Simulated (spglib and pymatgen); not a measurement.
## PmI3 structure problem

Space group P6₃/mmc (No. 194); a = b = 11.069 Å, c = 4.096 Å, α = β = 90.00°, γ = 120.00°

| atom | site | symmetry | x | y | z |
|---|---|---|---|---|---|
| Pm | 2d | -6m2 | 0.6667 | 0.3333 | 0.2500 |
| I | 6h | mm2 | 0.2106 | 0.4212 | 0.2500 |

With the formal charges Pm +3, I -1, give the electrostatic site potentials and the Ewald energy per formula unit.

Ewald energy -37.06 eV per PmI3 (-3576 kJ/mol). Potentials: Pm (2d) -15.95 V, I (6h) 8.76 V (zero of potential: the cell average). This is the point-charge term alone, without repulsion, polarisation or covalency.

The structure is the DFT-relaxed one (GGA, GGA+U or r2SCAN) of Materials Project entry mp-863695. By spglib and pymatgen, symprec 0.01 Å.
